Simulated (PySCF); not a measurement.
C₂H₂, SMILES [C]=C (connectivity only; charge and spin as stated), neutral, multiplicity 1.

Coordinates come from a PBE0-D3(BJ)/def2-TZVPD optimisation. The isomer is the one that the SMILES or the coordinates give; other isomers of the formula were not compared.

Two levels are set side by side: TDA-PBE/def2-TZVPD (PySCF) and TDA-LC-ωPBE/def2-TZVPD (PySCF). Vertical, same geometry. The lowest singlet is HOMO−1→LUMO 100 % with PBE and HOMO−1→LUMO 99 % with the other functional; states are paired by order. Differences are taken from unrounded values.

| quantity | TDA-LC-ωPBE |
|---|---|
| lowest singlet excitation (eV) | 3.49 |
| lowest triplet excitation (TDA) (eV) | 1.83 |
| first bright state (f over 0.05) (eV) | 8.12 |
| its oscillator strength | 0.10 |

### Question
What does TDA-PBE give, and how far is it from TDA-LC-ωPBE? (Estimate from the structure and the level; the computed values follow.)

### Answer

```tsv
quantity	TDA-PBE	TDA-PBE minus TDA-LC-ωPBE
lowest singlet excitation (eV)	3.59	0.10
lowest triplet excitation (TDA) (eV)	1.90	0.08
first bright state (f over 0.05) (eV)	7.73	-0.39
its oscillator strength	0.05	-0.04
```

Rough cost on one machine, each run with all the roots and properties that it gave: TDA-LC-ωPBE against TDA-PBE about 2 times.
